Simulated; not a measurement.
C2H8O2Si, singlet, geometry from GFN2-xTB, with bond 7-1 at 1.8 times its length; SC-NEVPT2/STO-3G, CASSCF(6,6) run with an electronic-structure code.

Input for the program:
Input for the program:
```yaml
crystal:
  periodic: [false, false, false]
  atoms:
    - {symbol: Si, position_ang: [1.08550435, 0.12430662, 0.78937939]}
    - {symbol: O, position_ang: [2.12244046, 0.13446772, -0.46652519]}
    - {symbol: O, position_ang: [-0.44333523, -0.23256370, 0.38327478]}
    - {symbol: C, position_ang: [-1.29969828, 0.39869406, -0.52718458]}
    - {symbol: C, position_ang: [-2.48721662, -0.50531017, -0.82440921]}
    - {symbol: H, position_ang: [1.27558465, 1.48621743, 1.26540549]}
    - {symbol: H, position_ang: [1.49344298, -1.84048113, 2.46618741]}
    - {symbol: H, position_ang: [2.23628416, -0.62610299, -1.03084294]}
    - {symbol: H, position_ang: [-0.75910085, 0.63001273, -1.45394280]}
    - {symbol: H, position_ang: [-1.64582017, 1.34561159, -0.09404946]}
    - {symbol: H, position_ang: [-3.16480203, -0.01406976, -1.51750867]}
    - {symbol: H, position_ang: [-2.14439447, -1.43940313, -1.26222804]}
    - {symbol: H, position_ang: [-3.01830145, -0.73085191, 0.09648167]}
basis:
  gaussian:
    orbitals: STO-3G
magnetization: {spin_polarized: false}
correlation: {method: sc_nevpt2, electrons: all, active_space: {window: {electrons: 6, orbitals: 6}}}
```

The log (banner, timings and long lists left out):

```
Functional definition: HF
493 factors; integrals over basis functions are off by at most 3.7e-5 eV
mean field evaluation 1: about -13942.6218 eV, gradient 2.9e1 eV
mean field evaluation 2: about -13942.8403 eV, gradient 2.9e1 eV
mean field evaluation 4: about -13947.1707 eV, gradient 2.1e0 eV
mean field evaluation 8: about -13947.1946 eV, gradient 4.2e-2 eV
mean field -13947.19462877 eV, -512.5499488591 hartree, gradient 2.3e-6 eV, S^2 0.000000; 0 other end points of the search recorded, 0 dependent functions left out; unrestricted orbitals would lower it
reference -13947.19462877 eV, -512.5499488591 hartree; 25, 25 occupied and 12, 12 virtual orbitals, 493 factors
state -13950.79585011 eV, -512.6822913024 hartree
state -13950.79585011 eV, -512.6822913024 hartree; corrected -13955.40536170 eV, -512.8516877291 hartree
state -13950.43516639 eV, -512.6690364202 hartree
state -13950.43516639 eV, -512.6690364202 hartree; corrected -13955.37584901 eV, -512.8506031577 hartree
state -13950.79585011 eV, -512.6822913024 hartree; corrected -13955.40536170 eV, -512.8516877291 hartree
Total energy: -13955.40536170 eV, -512.8516877291 hartree
```
